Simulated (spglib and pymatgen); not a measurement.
## KFeSeS: one structure

KFeSeS: monoclinic, a = 7.1825 Å, b = 11.6957 Å, c = 5.4844 Å, α = 90.00°, β = 112.89°, γ = 90.00°.

Q: Give the spacings of the planes (112) and (233) and the angle between them.

A: d(112) = 2.070 Å, d(233) = 1.241 Å, angle between normals 9.4°; both lie in the zone [-3 1 1].

Q: Compute d for (3 3 -1) and (-2 3 1) and their interplanar angle.

A: d(3 3 -1) = 2.038 Å, d(-2 3 1) = 2.584 Å, angle between normals 106.0°; both lie in the zone [6 -1 15].

Q: Give the spacings of the planes (1 0 -1) and (-1 3 2) and the angle between them.

A: d(1 0 -1) = 5.080 Å, d(-1 3 2) = 2.243 Å, angle between normals 139.0°; both lie in the zone [3 -1 3].

Coordinates from mp-1223522 of the Materials Project (computed, not measured). (spglib and pymatgen; tolerance 0.01 Å.)
